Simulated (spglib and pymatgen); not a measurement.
Space group R-3m, hexagonal axes (No. 166); a = b = 4.2823 Å, c = 22.7549 Å, α = β = 90.00°, γ = 120.00°

```csv
atom,site,symmetry,x,y,z
Tl,3b,-3m,0.0000,0.0000,0.5000
Bi,3a,-3m,0.0000,0.0000,0.0000
Se,6c,3m,0.0000,0.0000,0.2612
```

### Question
Do the factor-group analysis of the Γ-point phonons.

### Answer
Point group -3m, 4 atoms in the primitive cell, 12 modes. Γ = A1g + Eg + 3A2u + 3Eu. Acoustic: A2u + Eu. IR active: 2A2u + 2Eu. Raman active: A1g + Eg. Silent: none. (Labels as in phonopy's character tables, standard setting.)

### Question
Can this crystal be polar, piezoelectric or chiral, and how many independent tensor components has it?

### Answer
```
Item                                                                                                  Result
------------------------  ----------------------------------------------------------------------------------
Point group                                                                                              -3m
Centre of inversion                                                                                      yes
Chiral (Sohncke) group                                                                                    no
Spontaneous polarisation                                                                           forbidden
Dielectric tensor                                                      2 independent; non-zero ε11, ε22, ε33
Piezoelectric tensor                                                                                all zero
Elastic tensor            6 independent; non-zero C11, C12, C13, C14, C22, C23, C24, C33, C44, C55, C56, C66
```

(Cartesian frame: a along x, b in the xy plane; Voigt indices.)

Structure: Materials Project mp-29662, relaxed with DFT. (spglib and pymatgen; tolerance 0.01 Å.)
